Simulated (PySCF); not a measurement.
Gas-phase reaction: 3 HI + C4H10 (isobutane) = 3 CH3I + CH4

Computed with PySCF (xtb for GFN2) and rigid-rotor harmonic-oscillator thermochemistry at 1 bar. † marks an energy on the PBE0/def2-TZVP geometry and frequencies; other levels use their own. MP2 and CCSD(T) freeze the core. All species are closed-shell singlets. B3LYP is the form with VWN-RPA correlation. I: scalar-relativistic def2 core potential, no spin-orbit coupling. MP2 isn't extrapolated to the basis-set limit; its ΔH°(298 K) is 78.5 kJ in def2-SVP and 24.2 kJ in def2-TZVPP. CCSD(T) isn't extrapolated to the basis-set limit. The harmonic model lacks anharmonicity and excited electronic states, which grow with temperature; levels with a mode under 35 cm⁻¹ are left out. Internal rotation in C4H10 (isobutane) is treated as a harmonic vibration of one conformer, which makes the entropy rough.

| level | ΔE electronic, kJ | ΔH°(298 K), kJ | ΔS°(298 K), J/K | ΔG°(1600 K), kJ |
|---|---|---|---|---|
| B3LYP/def2-TZVP† | -3 | 14 | 34 | -18 |
| BLYP/def2-TZVP† | -15 | 3 | 34 | -30 |
| CCSD(T)/def2-SVP† | 68 | 85 | 34 | 53 |
| GFN2-xTB | 124 | 139 | 33 | 110 |
| M06-2X/def2-TZVP† | 1 | 19 | 34 | -14 |
| MP2/def2-SVP† | 61 | 78 | 34 | 46 |
| PBE/def2-TZVP† | -2 | 16 | 34 | -16 |
| PBE0/def2-SVP† | 42 | 60 | 34 | 27 |
| r2SCAN/def2-TZVP† | 5 | 23 | 34 | -10 |
| LDA/def2-TZVP† | 40 | 58 | 34 | 25 |
| ωB97X-V/def2-TZVP† | 15 | 33 | 34 | 0 |
ΔH° is lowest at BLYP/def2-TZVP† and highest at GFN2-xTB. No reference value is set beside these.
